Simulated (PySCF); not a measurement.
Gas-phase reaction: GaH3 + 3 OH → Ga(OH)3 + 3 H

Computed with PySCF and rigid-rotor harmonic-oscillator thermochemistry at 1 bar. † marks an energy on the PBE0/def2-TZVP geometry and frequencies; other levels use their own. 6-31G* has spherical d functions here. Open shells (unrestricted): OH (multiplicity 2), H (multiplicity 2); the rest are closed-shell singlets. Spin-orbit splitting is ignored; it lowers the true energy and changes the entropy of OH. B3LYP is the form with VWN-RPA correlation. Ga: all electrons, no relativistic terms. GaH3, Ga(OH)3: computed as isolated molecules; such fragments, hydroxides, amides, oligomers or adducts are transient or little studied in the gas.

```tsv
level	ΔH°(298 K), kJ
B3LYP/def2-TZVP†	-278
HF/6-31G*	-114
PBE0/def2-SVP†	[?]
r2SCAN/def2-TZVP†	[?]
ωB97X-V/def2-TZVP†	-323
```

Question: Fill in the missing entries.

Answer: 
- PBE0/def2-SVP†, ΔH°(298 K), kJ: -335
- r2SCAN/def2-TZVP†, ΔH°(298 K), kJ: -319
